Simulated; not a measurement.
Species: disilene, Si2H4, charge 0, multiplicity 1. SMILES: [SiH2]=[SiH2]
Geometry from a B3LYP-D3(BJ)/def2-TZVP optimisation:
```xyz
6

Si    -1.0649    -0.0301     0.1741
Si     1.0649     0.0301    -0.1741
H     -1.8845     1.1541    -0.1595
H     -1.7937    -1.3004    -0.0278
H      1.8845    -1.1541     0.1595
H      1.7937     1.3004     0.0278
```
Charge 0, spin multiplicity 1.

Wanted: vertical ionisation energy (to the doublet state of charge +1; each state is the SCF solution reached for its spin; for the singlet the Hartree-Fock reference is unstable and T1 is 0.018), in eV. Valence correlation only, unless marked. Open shells are spin-unrestricted. No spin-orbit coupling. No relativistic terms. CBS(X,Y): correlation extrapolated as X^-3; Hartree-Fock from the larger set. [CCSD(T)-MP2]/basis is that difference in the basis named.

| level | program | vertical ionisation energy (eV) |
|---|---|---|
| HF/def2-SVPD | unnamed code | 6.90 |
| HF/aug-cc-pV(T+d)Z | unnamed code | 6.87 |
| HF/def2-QZVPPD | unnamed code | 6.87 |
| PBE/def2-TZVPD | unnamed code | 8.17 |

Task: Estimate the value at RI-MP2/CBS(aug-cc-pV(T+d)Z,aug-cc-pV(Q+d)Z)+[CCSD(T)-MP2]/aug-cc-pV(T+d)Z as computed with an electronic-structure code.

Result: 8.34 eV, so PBE/def2-TZVPD differs from it by -0.17 eV.
